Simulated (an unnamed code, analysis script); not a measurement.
# Free-standing square Cr monolayer, spacing 3.072 Å: exchange couplings from spin spirals, by hand

Spin spirals of a free-standing square Cr monolayer, spacing 3.072 Å were computed at several wavevectors. Derive the leading couplings by hand from a few of them, and predict one that is withheld.

Calculated with the unnamed code; PBEsol, PAW set soft_1.

## Step 1: Set-up

The cell holds 1 atom: 1 Cr. Its edges and angles: a = 3.072 Å, b = 3.072 Å, c = 14.000 Å, α = 90.0°, β = 90.0°, γ = 90.0°. An idealised lattice of chosen spacing, in vacuum. Vacuum lies along c.

## Step 2: One of the runs

Contents of input.yaml:

```yaml
crystal:
  lattice:
    - [3.072, 0.0, 0.0]
    - [0.0, 3.072, 0.0]
    - [0.0, 0.0, 14.0]
  atoms:
    - { symbol: Cr, position: [0.0, 0.0, 0.5], spin: 4.39, spin_axis: [1.0, 0.0, 0.0] }
kpoints:
  mp_grid: { grid: [20, 20, 1] }
hamiltonian:
  xc: pbesol
  noncollinear_xc: spin_density_matrix_gradient
  pseudopotentials: { kind: paw, paw: { folder: soft_1 }, xc_functional: pbe }
scf:
  occupations: { method: fermi_dirac, width: 0.1 }
  max_iter: 120
  convergence: { dr2_threshold: 1.0e-08 }
  lower_state_search: "off"
basis:
  ecutwfc: 420.0
magnetization:
  noncollinear: true
  spin_spiral: { q: [0.5, 0.5, 0.0] }
checkpoint:
  read: start
```

Run with:

```
> dft run input.yaml --threads 1 --pin off --max-ram 2048MiB --backend cpu --events-out ev --progress --plain --runs-dir out
```

Numbers of over 12 decimals in the logs are rounded to 6 here.

Log:

```text
Warning: checkpoint.read: spin treatment differs: saved collinear, current noncollinear; the saved charge density seeds this run and the saved magnetisation is carried along the axis that this deck's starting moments share; the saved density holds an absolute magnetisation of 5.1e0 μB; saved orbitals and DFT+U occupations are not carried; the saved PAW projector densities are carried along that axis
[...]
E_nonlocal   = 54.834508
  E_hartree    = 2441.676241
  E_xc         = -109.104307
  E_vxc        = -139.065041  (∫ρ·V_xc dr)
  E_paw        = -1200.014294  (= ΣΔE_a)
  E_vpaw       = -283.828131  (= ΣTr[D̂ρ^β])
  E_aug_tail   = 0.000877  (compensation charges beyond the density's cutoff)
  E_ewald      = 400.620148
  E_core_change = 0.160000  (= ΣΔE_core)
  E_smearing   = -0.034805  (= −TS)
  E_closure    = 0.000000  (closes the sum)
  Σ components = -3346.004726   (vs F -3346.004726, Δ=0.00e0)
[key lines of the parts left out:]
SCF converged after 7 iterations
Magnetization: |M| = 3.6943 μB,  M = (+3.6943, -0.0000, +0.0000) μB
Free energy (F): -3346.004726 eV
Fermi energy:    -2.022355 eV
```

Wall time 71 s (1 thread of Arm Neoverse V1, shared host); peak memory 0.91 GiB.

## Step 3: The energies

All runs are this input with another q; energies count from q = 0, for the one Cr atom of the cell, with the moments at 90° to the axis. The moment in the atom's sphere stays within 5 % of 4.39 μB.

| q (reciprocal lattice) | E(q) − E(0) (meV) |
| --- | --- |
| (0, 0.2, 0) | -53.11 |
| (0, 0.5, 0) | ? |
| (0.2, 0.5, 0) | -199.63 |
| (0.5, 0.5, 0) | -210.46 |
| (0.3, 0.3, 0) | -156.22 |
| (0.2, 0.2, 0) | -93.91 |

Wanted: the energy at q = (0, 0.5, 0).

## Step 4: The model

With E = −Σ J_ij e_i·e_j over ordered pairs of unit vectors, a spiral of cone angle θ has e_i·e_j = cos²θ + sin²θ cos(2π q·n) for atoms a lattice vector n apart. So E(q) − E(0) = sin²θ Σ_shells J_s c_s(q), with c_s(q) = Σ_n [1 − cos(2π q·n)] over the vectors of shell s; here sin²θ = 1.

The nearest 3 shells of Cr: 4 atoms at 3.07 Å, 4 atoms at 4.34 Å and 4 atoms at 6.14 Å.

| q | c_1 | c_2 | c_3 |
| --- | --- | --- | --- |
| (0, 0.2, 0) | 1.382 | 2.764 | 3.618 |
| (0, 0.5, 0) | 4 | 8 | 0 |
| (0.2, 0.5, 0) | 5.382 | 5.236 | 3.618 |
| (0.5, 0.5, 0) | 8 | 0 | 0 |
| (0.3, 0.3, 0) | 5.236 | 3.618 | 7.236 |
| (0.2, 0.2, 0) | 2.764 | 3.618 | 7.236 |

## Step 5: Solving for the couplings

3 wavevectors fix 3 couplings:

- 5.382 J_1 + 5.236 J_2 + 3.618 J_3 = -199.63 meV, at q = (0.2, 0.5, 0)
- 8 J_1 + 0 J_2 + 0 J_3 = -210.46 meV, at q = (0.5, 0.5, 0)
- 5.236 J_1 + 3.618 J_2 + 7.236 J_3 = -156.22 meV, at q = (0.3, 0.3, 0)

The solution is J_1 = -26.3 meV, J_2 = -14.2 meV and J_3 = 4.57 meV. The other points test it:

| q | from the model (meV) | computed (meV) |
| --- | --- | --- |
| (0, 0.2, 0) | -59.19 | -53.11 |
| (0.2, 0.2, 0) | -91.18 | -93.91 |

At the withheld point, 4 × (-26.3) + 8 × (-14.2) + 0 × (4.57) = -219 meV.

## Step 6: An ordering temperature

In mean field, classical unit spins order at k_BT = (2/3) J(q*), where J(q) = J(0) − Σ J_s c_s(q) and q* makes it largest. Here J(0) = 4 × (-26.3) + 4 × (-14.2) + 4 × (4.57) = -144 meV. On a grid of twelfths the sum Σ J_s c_s is lowest, -219 meV, at q* = (0, 0.5, 0) (or a point equivalent to it), so J(q*) = 75.24 meV. T = 2 × 75.24 / (3 × 0.08617) = 582 K.

## Step 7: Results

```json
{
  "predicted at the withheld point": "-219 meV",
  "computed there": "-188 meV",
  "J_1": "-26.3 meV",
  "J_2": "-14.2 meV",
  "J_3": "4.57 meV",
  "mean-field temperature by hand": "582 K"
}
```

In words: The model predicts -219 meV at the withheld point, and the run gave -188 meV, a miss of 15 % of the energy range, so the prediction fails. The points that fix the couplings were chosen among well-conditioned sets, weighing the miss at the visible test points against simple coefficients; there 3 shells miss by up to 6.1 meV, 2.9 % of the range. A least-squares fit of 3 shells to the points with a result, r.m.s. miss 4.9 meV, gives J_1 = -26.6, J_2 = -10.7 and J_3 = 2.53 meV and 570 K. In a sheet or chain isotropic couplings give no order above 0 K, so this temperature is only a scale. No spin–orbit coupling is included. Energies are free energies at a smearing of 0.1 eV, and with partly filled levels differences shift, at times strongly, as the smearing goes to zero. The cell was taken as built, with atoms unrelaxed. In doubt: the program's search for lower states was switched off, so a lower magnetic state than those reached may exist.

[Logs and program files are shortened in this print: banners, set-up blocks, solver, clock and traceback lines can be left out without a mark of their own.]

[Logs are printed without paths, hosts, clocks, repeated set-up lines and the standing remarks that a program may print on its own settings, such as how far it seeks lower states.]

[Hosts, paths, dates, database ids (printed as entryN), source tags and the programs' standing remarks are cut or masked in the printed files.]
